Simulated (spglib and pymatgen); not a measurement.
A powder of YMn₆(Sn₂Ge)₂ is hexagonal.

Simulated powder pattern, Cu Kα, λ = 1.54184 Å (kinematic, ideal powder, no thermal factors, no anomalous dispersion; the 18 strongest lines at most, above 1 %, up to 2θ = 90°):

```csv
2θ (°),I/Imax (%)
28.18,10
33.51,100
36.63,71
38.88,40
39.59,77
41.64,22
44.34,74
46.21,24
46.23,17
50.48,12
59.91,19
61.96,29
64.01,18
68.92,14
70.41,32
74.61,33
82.08,13
85.26,15
```

**Question.** What lattice and cell parameters give these lines?

**Answer.** Centring P, a = 5.349 Å, b = 5.349 Å, c = 8.677 Å, α = 90.00°, β = 90.00°, γ = 120.00°. Lines: 28.18° (1 0 -1 2), 33.51° (1 1 -2 0), 36.63° (1 0 -1 3), 38.88° (2 0 -2 0), 39.59° (1 1 -2 2), 41.64° (0004), 44.34° (2 0 -2 2), 46.21° (1 0 -1 4), 46.23° (1 1 -2 3), 50.48° (2 0 -2 3), 59.91° (3 0 -3 0), 61.96° (2 1 -3 3), 64.01° (3 0 -3 2), 68.92° (2 1 -3 4), 70.41° (2 2 -4 0), 74.61° (1 1 -2 6), 82.08° (3 1 -4 3), 85.26° (2 2 -4 4). The structure behind the pattern has space group P6/mmm (No. 191); the lines alone need not fix it.

Coordinates from mp-1207748 of the Materials Project (computed, not measured). (spglib and pymatgen; tolerance 0.01 Å.)
